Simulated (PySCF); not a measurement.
Gas-phase reaction: 4 NH₃ + N₂ + 3 Si₂H₆ ⇌ 6 H₃SiNH₂

Computed with PySCF and rigid-rotor harmonic-oscillator thermochemistry at 1 bar. † marks an energy on the PBE0/def2-TZVP geometry and frequencies; other levels use their own. CCSD(T) freezes the core. 6-31G* has spherical d functions here. All species are closed-shell singlets. B3LYP is the form with VWN-RPA correlation. H₃SiNH₂: computed as isolated molecules; such fragments, hydroxides, amides, oligomers or adducts are transient or little studied in the gas. CCSD(T) isn't extrapolated to the basis-set limit.

| level | ΔH°(298 K), kJ |
|---|---|
| B3LYP/6-31G* | -268 |
| B3LYP/def2-TZVP† | -319 |
| CCSD(T)/def2-TZVPP† | -306 |
| HF/6-31G* | … |
| HF/def2-TZVP† | … |
| PBE/def2-SVP | … |
| PBE0/def2-QZVP† | -323 |
| PBE0/def2-TZVP | -316 |
| LDA/def2-TZVP† | … |
| ωB97M-V/def2-TZVP† | -353 |
| ωB97X-V/def2-TZVP† | -332 |

Task: Fill in the missing entries.

Result: 
- HF/6-31G*, ΔH°(298 K), kJ: -267
- HF/def2-TZVP†, ΔH°(298 K), kJ: -330
- PBE/def2-SVP, ΔH°(298 K), kJ: -261
- LDA/def2-TZVP†, ΔH°(298 K), kJ: -397
